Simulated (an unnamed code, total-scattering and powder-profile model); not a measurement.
**What differs between two samples of Ba₂Mo?**

Space group Fm-3m (no. 225), a = 7.7121 Å.

```
site  atom    x    y    z
  8c    Ba  1/4  3/4  3/4
  4a    Mo    0    0    0
```

A made-up structure: cell and coordinates come from a PBE relaxation of a made-up starting structure.

Simulated profile: kinematic lines, pseudo-Voigt shape with a Gaussian part from the instrument and a Lorentzian part 0.9λ/(D cos θ) + 4ε tan θ from the sample; no absorption or asymmetry.

Set-up: Cu Kα1+Kα2 X-rays, λ = 1.5406 Å (Kα1); 5° to 115° in steps of 0.01°; instrument width H² = U tan²θ + V tan θ + W with U = 0.0205, V = -0.00265, W = 0.00886 deg²; strongest peak 30000 counts, Poisson noise, background 1 % of it at low angle.

Reference scan (large, strain-free, randomly oriented crystallites), peaks as picked:

```
2θ (°)  height  FWHM (°)
19.937    22.0     0.114
23.059    30.2     0.119
32.826   100.0     0.146
38.697     8.7     0.164
40.485     7.1     0.170
47.095    15.1     0.189
51.621     3.3     0.131
53.061     8.4     0.130
53.203     4.5     0.039
58.592    27.8     0.125
58.749    14.3     0.054
62.533     2.0     0.136
68.809     7.7     0.132
69.004     3.9     0.081
72.437     1.9     0.134
73.637     3.3     0.141
73.850     1.6     0.098
78.358     9.5     0.144
78.575     4.8     0.101
81.831     0.6     0.146
82.990     1.7     0.151
87.578     2.3     0.157
87.858     1.1     0.112
90.983     0.8     0.181
```

Second sample, same set-up:

```
 2θ (°)  height  FWHM (°)
 19.940    19.1     0.308
 23.061    27.3     0.316
 32.843   100.0     0.338
 38.719     9.0     0.350
 40.518     7.5     0.341
 47.124    15.9     0.378
 51.666     3.5     0.361
 53.093     9.0     0.401
 58.624    29.3     0.425
 62.560     2.2     0.449
 68.841     8.1     0.471
 72.473     2.0     0.417
 73.686     3.5     0.499
 78.371    10.0     0.530
 83.013     1.9     0.545
 87.598     2.3     0.582
 92.174     1.4     0.644
 96.761    10.5     0.669
100.227     1.1     0.659
106.158     1.1     0.746
110.882     1.7     0.795
```

Picked widths are read at half the prominence, so those of peaks with close neighbours or at the end of the range are artefacts.

With this source every line has a Kα2 partner of half the height 0.285° tan θ higher; where the pair is resolved both are picked and the widths read narrow. Widths of the Kα1 components of isolated lines, as a doublet fit would give them without noise (reference, second sample): 111 0.095° and 0.300°, 200 0.096° and 0.302°, 220 0.099° and 0.309°, 311 0.102° and 0.315°, 222 0.103° and 0.318°, 400 0.108° and 0.326°, 331 0.111° and 0.333°, 420 0.113° and 0.336°, 422 0.118° and 0.346°, 511+333 0.122° and 0.354°, 440 0.129° and 0.368°, 531 0.134° and 0.378°.

**Question.** What is different about the second sample, and by how much?

The peaks are wider. Take the Kα1 widths H, against H₀ of the reference:

| hkl | 2θ (°) | H (°) | H₀ (°) | β cos θ (10⁻³) | 4 sin θ |
| --- | --- | --- | --- | --- | --- |
| 111 | 19.92 | 0.300 | 0.095 | 4.647 | 0.692 |
| 200 | 23.05 | 0.302 | 0.096 | 4.647 | 0.799 |
| 220 | 32.82 | 0.309 | 0.099 | 4.648 | 1.130 |
| 311 | 38.69 | 0.315 | 0.102 | 4.648 | 1.325 |
| 222 | 40.49 | 0.318 | 0.103 | 4.649 | 1.384 |
| 400 | 47.10 | 0.326 | 0.108 | 4.650 | 1.598 |
| 331 | 51.62 | 0.333 | 0.111 | 4.650 | 1.742 |
| 420 | 53.06 | 0.336 | 0.113 | 4.650 | 1.787 |
| 422 | 58.59 | 0.346 | 0.118 | 4.651 | 1.957 |
| 511+333 | 62.53 | 0.354 | 0.122 | 4.654 | 2.076 |
| 440 | 68.81 | 0.368 | 0.129 | 4.654 | 2.260 |
| 531 | 72.44 | 0.378 | 0.134 | 4.654 | 2.364 |

With β = H − H₀²/H in radians, a Williamson–Hall line β cos θ = 0.9λ/D + 4ε sin θ has intercept 4.640×10⁻³ and slope 0.007×10⁻³, so D ≈ 30 nm and no strain shows.

The simulation used crystallites of 30 nm.

Measured cost: 4.4 s on 4 threads of Arm Neoverse V1, shared host (unnamed code, cell relaxation, PBE, Ba2Mo, 3 atoms, k-mesh 6×6×6, cutoff 420 eV).

[Logs are printed without paths, hosts, clocks, repeated set-up lines and the standing remarks that a program may print on its own settings, such as how far it seeks lower states.]

[A formula made up here can match a known compound.]
